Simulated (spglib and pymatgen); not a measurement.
# Nd(AlGe)$_{2}$: one structure

Space group P-3m1 (No. 164); a = 4.254 Å, b = 4.254 Å, c = 6.911 Å, α = 90.00°, β = 90.00°, γ = 120.00°

| atom | site | symmetry | x | y | z |
|---|---|---|---|---|---|
| Nd | 1a | -3m. | 0.0000 | 0.0000 | 0.0000 |
| Al | 2d | 3m. | 0.6667 | 0.3333 | 0.3605 |
| Ge | 2d | 3m. | 0.3333 | 0.6667 | 0.2687 |

### Question
List the spots of the zero-order Laue zone for the beam along [001].

### Answer
one of each Friedel pair, out to 0.94 1/Å (kinematic intensities, thin crystal, no double diffraction; above 0.5 % of the strongest):

| hkl | g (1/Å) | d (Å) | I (%) |
|---|---|---|---|
| 2 -1 0 | 0.470 | 2.127 | 100 |
| 110 | 0.470 | 2.127 | 100 |
| 1 -2 0 | 0.470 | 2.127 | 100 |
| 300 | 0.814 | 1.228 | 30 |
| 3 -3 0 | 0.814 | 1.228 | 30 |
| 030 | 0.814 | 1.228 | 30 |
| 4 -2 0 | 0.940 | 1.064 | 22 |
| 220 | 0.940 | 1.064 | 22 |
| 2 -4 0 | 0.940 | 1.064 | 22 |

The structure is the DFT-relaxed one (GGA, GGA+U or r2SCAN) of Materials Project entry mp-10581. Worked out with spglib and pymatgen to 0.01 Å.
